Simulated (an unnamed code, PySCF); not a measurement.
Spin states of HORu (SMILES [OH][Ru]), each relaxed with B3LYP-D3(BJ)/def2-TZVP.
State 1 (charge 0, multiplicity 4):
```xyz
3

Ru    -0.91821    -0.68178    -0.89184
O      0.30523    -0.09707     0.44181
H      0.57982     0.82622     0.37970
```
State 2 (charge 0, multiplicity 6):
```xyz
3

Ru    -0.9757    -0.7859    -0.9196
O      0.2663    -0.0136     0.3528
H      0.6762     0.8468     0.4965
```

Singlets are restricted, other states unrestricted; no spin–orbit coupling, no relativity up to Kr; see below for the cores. The largest T1 diagnostic is 0.060.

Correlated levels freeze the inner cores; with def2 sets outer-core shells near the valence are correlated too.

The values were computed with the unnamed code (Gaussian basis) for Hartree–Fock, density functionals and correlated methods; PySCF for the dispersion terms. Values without a source in brackets are computed. In def2 rows elements past Kr take small-core potentials, without spin–orbit coupling.

PBE/def2-TZVPP gives 57.8 kJ/mol for the energy of the multiplicity-6 state less that of the multiplicity-4 state.

How do the other levels lie against it? Give each less PBE: PBE-D3(BJ)/def2-TZVPP, r2SCAN/def2-TZVPP, PBE0/def2-TZVPP, wB97M-V/def2-TZVPP, B2PLYP/def2-TZVPP.

PBE-D3(BJ)/def2-TZVPP 0.0; r2SCAN/def2-TZVPP -32.7; PBE0/def2-TZVPP -17.3; wB97M-V/def2-TZVPP -3.4; B2PLYP/def2-TZVPP -10.8 kJ/mol. 1 of 5 lie above PBE; the widest gap is to r2SCAN/def2-TZVPP.

The unnamed code is a quantum-chemistry and plane-wave program.
